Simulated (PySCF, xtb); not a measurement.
Homolysis of single bonds, series SiF3-X. All species are isolated molecules in the gas phase. One relaxed conformer stands for each flexible species; it need not be the lowest. Strings in code marks are SMILES.

Quantity: homolytic bond dissociation enthalpy at 298 K (no spin–orbit term), in kcal/mol. Thermal and zero-point terms are GFN2-xTB rigid-rotor harmonic values (xtb).

A: F–Si bond of `F[Si](F)(F)[SeH]`, giving `F[Si](F)[SeH]` (F–Si–Se–H torsion 62°) and `[F]`
B: Si–F bond of `B[Si](F)(F)F`, giving `B[Si](F)F` and `[F]`
C: F–Si bond of `F[Si](F)(F)S`, giving `F[Si](F)S` (F–Si–S–H torsion 62°) and `[F]`

### Question
Rank these by homolytic bond dissociation enthalpy at 298 K (no spin–orbit term) (lowest first), as B3LYP/3-21G // r2SCAN-D4/def2-TZVP (PySCF) gives it.

### Answer
B (132.9 kcal/mol), A (137.7 kcal/mol), C (139.3 kcal/mol)
